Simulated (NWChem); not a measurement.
```json
[
 {"": "A", "SMILES": "[GeH3][Mg][OH]", "formula": "MgGeH4O", "geometry optimised at": "B3LYP/6-31G* (spherical d)"},
 {"": "B", "SMILES": "CB(O)O[SiH3]", "formula": "CH7BO2Si", "geometry optimised at": "PBE0/def2-SVP"},
 {"": "C", "SMILES": "CC[Se]Cl", "formula": "C2H5ClSe", "geometry optimised at": "PBE0/def2-SVP"},
 {"": "D", "SMILES": "[F][Be][SeH]", "formula": "BeHSeF", "geometry optimised at": "B3LYP/6-31G* (spherical d)"}
]
```

### Question
Rank by dipole moment, lowest first, as NWChem gives it at PBE/6-31G*. Flexible species stand in one conformer each, which need not be the lowest.

### Answer
D (0.68 D), A (1.31 D), B (1.57 D), C (2.59 D)
